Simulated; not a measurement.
Reaction: C3H6O (SMILES C(=O)(C)C) + H+ → C3H7O+ (SMILES CC(C)=[OH+])
Each species at its own B3LYP-D3(BJ)/def2-TZVP minimum, one conformer.

Total energies in hartree. UHF or UKS for unpaired electrons; spin-orbit terms are left out. Cores are frozen in correlated methods. No relativity.

| species | HF/cc-pVTZ | CCSD(T)/cc-pVTZ | HF/cc-pVQZ | CCSD(T)/cc-pVQZ | CCSD(T)/cc-pVDZ | CCSDT(Q)/cc-pVDZ |
|---|---|---|---|---|---|---|
| 1: C3H6O (SMILES C(=O)(C)C) | -192.03408 | -192.83646 | -192.04789 | -192.89543 | -192.63669 | -192.63907 |
| 2: C3H7O+ (SMILES C(C)(C)=[OH+]) | -192.36682 | -193.16003 | -192.38015 | -193.21723 | -192.96162 | -192.96386 |

Work out the proton affinity (electronic), positive where energy is released in kcal/mol: take Hartree-Fock from cc-pVQZ, extrapolate the CCSD(T) correlation energy as X^-3 (X = 3, 4), and add CCSDT(Q) - CCSD(T) in cc-pVDZ. 1 hartree = 627.51 kcal/mol.


Species 1: correlation (64·(-0.84754) - 27·(-0.80238))/37 = -0.88049; step -0.00238; E1 = -192.04789 + (-0.88049) + (-0.00238) = -192.93076
H+ has no electrons: E = 0
Species 2: correlation (64·(-0.83708) - 27·(-0.79321))/37 = -0.86909; step -0.00224; E2 = -192.38015 + (-0.86909) + (-0.00224) = -193.25148
+1·E1 -1·E2 = 0.32072 hartree = 201.3 kcal/mol.
